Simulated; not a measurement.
Mean bond length (Å) of eight boron compounds: PBE-D3(BJ) beside B3LYP-D3(BJ), computed with an electronic-structure code for isolated molecules in the bases named; differences from unrounded values. The eight are the first of their class met in an unordered collection, after screening for sound electronic states; none was chosen by its value. Each level has its own optimised geometry.

```tsv
molecule	basis	B3LYP-D3(BJ)
C2H8BP, SMILES CB(C)P	def2-SVP	1.321
B(H)(OMe)(SMe) (C2H7BOS), SMILES CSBOC	def2-SVP	1.292
CH₅BClNO, SMILES COB(N)Cl	def2-SVP	1.255
B(F)(Me)2(NH3) (C₂H₉BFN), SMILES CB(C)F.N (of its parts, which are bonded in the computed structure), neutral, multiplicity 1	def2-SVP	1.233
B(Cl)(Br)(Et) (C2H5BBrCl), SMILES CCB(Cl)Br	def2-SVP	1.367
B(H)(Me)2(PH3) (C2H10BP), SMILES CBC.P (of its parts, which are bonded in the computed structure), neutral, multiplicity 1	def2-SVP	1.336
CH₆AsBO, SMILES COB[AsH2]	def2-SVP	1.375
B(CF3)(Cl)(H) (CHBClF3), SMILES FC(F)(F)BCl	def2-SVP	1.429
```

**Question.** Estimate the PBE-D3(BJ) values and say how PBE-D3(BJ) differs from B3LYP-D3(BJ) over the set. (Estimate from the structure and the level; the computed values follow.)

**Answer.** 
| molecule | PBE-D3(BJ) | difference |
|---|---|---|
| C2H8BP, SMILES CB(C)P | 1.327 | 0.006 |
| B(H)(OMe)(SMe) (C2H7BOS), SMILES CSBOC | 1.298 | 0.007 |
| CH₅BClNO, SMILES COB(N)Cl | 1.262 | 0.007 |
| B(F)(Me)2(NH3) (C₂H₉BFN), SMILES CB(C)F.N (of its parts, which are bonded in the computed structure), neutral, multiplicity 1 | 1.239 | 0.006 |
| B(Cl)(Br)(Et) (C2H5BBrCl), SMILES CCB(Cl)Br | 1.372 | 0.005 |
| B(H)(Me)2(PH3) (C2H10BP), SMILES CBC.P (of its parts, which are bonded in the computed structure), neutral, multiplicity 1 | 1.341 | 0.005 |
| CH₆AsBO, SMILES COB[AsH2] | 1.383 | 0.008 |
| B(CF3)(Cl)(H) (CHBClF3), SMILES FC(F)(F)BCl | 1.437 | 0.008 |
PBE-D3(BJ) lies below B3LYP-D3(BJ) in 0 and above it in 8 of the eight; the mean signed difference is 0.007 and the largest 0.008 Å.
